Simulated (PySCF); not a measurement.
Gas-phase reaction: InF₃ + ClF → InCl + 4 F

Energies from PySCF (xtb for GFN2), thermal terms from the rigid-rotor harmonic-oscillator model, ideal gas at 1 bar. † marks an energy on the PBE0/def2-TZVP geometry and frequencies; other levels use their own. MP2 and CCSD(T) freeze the core. Open shells (unrestricted): F (multiplicity 2); the rest are closed-shell singlets. GFN2 has no spin-polarisation term. Spin-orbit splitting is ignored; it lowers the true energy and changes the entropy of F. In: scalar-relativistic def2 core potential, no spin-orbit coupling. MP2 isn't extrapolated to the basis-set limit. CCSD(T) isn't extrapolated to the basis-set limit.

| level | ΔH°(298 K), kJ |
|---|---|
| BLYP/def2-TZVP† | 1045 |
| CCSD(T)/def2-TZVPP† | (withheld) |
| GFN2-xTB | (withheld) |
| HF/def2-TZVP† | 469 |
| MP2/def2-TZVPP† | (withheld) |
| PBE/def2-SVP | 1069 |
| PBE/def2-TZVP† | (withheld) |
| r2SCAN/def2-TZVP† | 1022 |
| LDA/def2-TZVP† | 1348 |
| ωB97M-V/def2-TZVP† | 1024 |

Problem. Some entries are withheld; supply them.

Solution. 
- CCSD(T)/def2-TZVPP†, ΔH°(298 K), kJ: 978
- GFN2-xTB, ΔH°(298 K), kJ: 959
- MP2/def2-TZVPP†, ΔH°(298 K), kJ: 1066
- PBE/def2-TZVP†, ΔH°(298 K), kJ: 1095
